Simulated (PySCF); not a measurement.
Gas-phase reaction: MoF₆ + 2 O = MoOF₄ + F₂O

Method: PySCF energies plus ideal-gas RRHO corrections (1 bar). † marks an energy on the PBE0/def2-TZVP geometry and frequencies; other levels use their own. CCSD(T) freezes the core. Open shells (unrestricted): O (multiplicity 3, electronic degeneracy 9); the rest are closed-shell singlets. Spin-orbit splitting is ignored; it lowers the true energy and changes the entropy of O. Mo: scalar-relativistic def2 core potential, no spin-orbit coupling. CCSD(T) isn't extrapolated to the basis-set limit. The harmonic model lacks anharmonicity and excited electronic states, which grow with temperature; levels with a mode under 35 cm⁻¹ are left out. Soft modes under 120 cm⁻¹ make the harmonic entropy rough for MoF₆, MoOF₄. Warning, large T1 diagnostic: MoF₆, MoOF₄ (CCSD(T)/def2-SVP†).

```csv
level,"ΔE electronic, kJ","ΔH°(298 K), kJ","ΔS°(298 K), J/K","ΔG°(1800 K), kJ"
BLYP/def2-TZVP†,-267,-262,-92,-69
CCSD(T)/def2-SVP†,-156,-150,-92,43
M06-2X/def2-TZVP†,-221,-216,-92,-23
PBE/def2-TZVP†,-303,-298,-92,-105
PBE0/def2-SVP†,-187,-181,-92,12
PBE0/def2-TZVP,-208,-203,-92,-10
LDA/def2-TZVP†,-426,-421,-92,-228
ωB97M-V/def2-TZVP†,-216,-211,-92,-18
```
ΔH° is lowest at LDA/def2-TZVP† and highest at CCSD(T)/def2-SVP†. No reference value is set beside these.
